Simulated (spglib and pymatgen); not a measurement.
Space group Pnma (No. 62); a = 7.2981 Å, b = 4.5762 Å, c = 7.4262 Å, α = 90.00°, β = 90.00°, γ = 90.00°

```tsv
atom	site	symmetry	x	y	z
Ho	4c	.m.	0.0234	0.7500	0.2872
Co	4c	.m.	0.1570	0.2500	0.0658
Sn	4c	.m.	0.2902	0.2500	0.3970
```

**Question.** How many optical modes are there at Γ, of which symmetry, and which show in IR and Raman spectra?

**Answer.** Point group mmm, 12 atoms in the primitive cell, 36 modes. Γ = 6Ag + 3B1g + 6B2g + 3B3g + 3Au + 6B1u + 3B2u + 6B3u. Acoustic: B1u + B2u + B3u. IR active: 5B1u + 2B2u + 5B3u. Raman active: 6Ag + 3B1g + 6B2g + 3B3g. Silent: 3Au. (Labels as in phonopy's character tables, standard setting.)

Coordinates from mp-5601 of the Materials Project (computed, not measured). Worked out with spglib and pymatgen to 0.01 Å.
